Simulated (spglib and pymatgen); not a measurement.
**LiAl structure problem**

Space group Fd-3m, origin choice 1 (No. 227); a = b = c = 6.327 Å, α = β = γ = 90.00°

```tsv
atom	site	symmetry	x	y	z
Li	8a	-43m	0.0000	0.0000	0.0000
Al	8b	-43m	0.5000	0.5000	0.5000
```

Compute the powder pattern for neutron radiation (λ = 1.5401 Å).

Simulated powder pattern, neutron, λ = 1.5401 Å (kinematic, ideal powder, no thermal factors, coherent scattering alone; the 30 strongest lines at most, above 1 %, up to 2θ = 90°):

```csv
2θ (°),I/Imax (%),hkl
24.34,100,(111)
40.27,9.8,(220)
47.62,87,(311)
58.27,2.6,(400)
64.08,55,(331)
73.21,7.7,(422)
78.46,56,(511)+(333)
87.02,3.2,(440)
```

Structure: Materials Project mp-1067, relaxed with DFT. (spglib and pymatgen; tolerance 0.01 Å.)
